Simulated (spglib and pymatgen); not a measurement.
TmSeF structure problem

A powder of TmSeF is hexagonal.

Simulated powder pattern, Cu Kα, λ = 1.54184 Å (kinematic, ideal powder, no thermal factors, no anomalous dispersion; the 18 strongest lines at most, above 1 %, up to 2θ = 90°):

```csv
2θ (°),I/Imax (%)
20.26,58
26.19,100
27.66,93
32.93,29
36.43,32
40.36,82
41.19,15
44.62,31
45.28,81
50.08,33
53.06,15
53.89,16
62.25,23
62.86,25
72.96,13
80.25,23
81.56,27
83.63,13
```

Question: Index the lines and give the lattice centring and cell parameters.

Answer: Centring P, a = b = 4.0054 Å, c = 17.5320 Å, α = β = 90.00°, γ = 120.00°. Lines: 20.26° (0004), 26.19° (1 0 -1 1), 27.66° (1 0 -1 2), 32.93° (1 0 -1 4), 36.43° (1 0 -1 5), 40.36° (1 0 -1 6), 41.19° (0008), 44.62° (1 0 -1 7), 45.28° (1 1 -2 0), 50.08° (1 1 -2 4), 53.06° (2 0 -2 1), 53.89° (2 0 -2 2), 62.25° (2 0 -2 6), 62.86° (1 1 -2 8), 72.96° (2 1 -3 2), 80.25° (2 1 -3 6), 81.56° (1 1 -2 12), 83.63° (3 0 -3 0). The structure behind the pattern has space group P6₃/mmc (No. 194); the lines alone need not fix it.

The structure is the DFT-relaxed one (GGA, GGA+U or r2SCAN) of Materials Project entry mp-1207668. (spglib and pymatgen; tolerance 0.01 Å.)
